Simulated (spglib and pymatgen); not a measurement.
Ag₃Pt: cubic, a = 4.0561 Å, b = 4.0561 Å, c = 4.0561 Å, α = 90.00°, β = 90.00°, γ = 90.00°.

Problem. Compute d for (3 1 -1) and (120) and their interplanar angle.

Solution. d(3 1 -1) = 1.223 Å, d(120) = 1.814 Å, angle between normals 47.6°; both lie in the zone [2 -1 5].

Problem. Give the spacings of the planes (0 3 -2) and (210) and the angle between them.

Solution. d(0 3 -2) = 1.125 Å, d(210) = 1.814 Å, angle between normals 68.2°; both lie in the zone [1 -2 -3].

Problem. Give the spacings of the planes (232) and (210) and the angle between them.

Solution. d(232) = 0.984 Å, d(210) = 1.814 Å, angle between normals 40.6°; both lie in the zone [-1 2 -2].

Coordinates from mp-12065 of the Materials Project (computed, not measured). (spglib and pymatgen; tolerance 0.01 Å.)
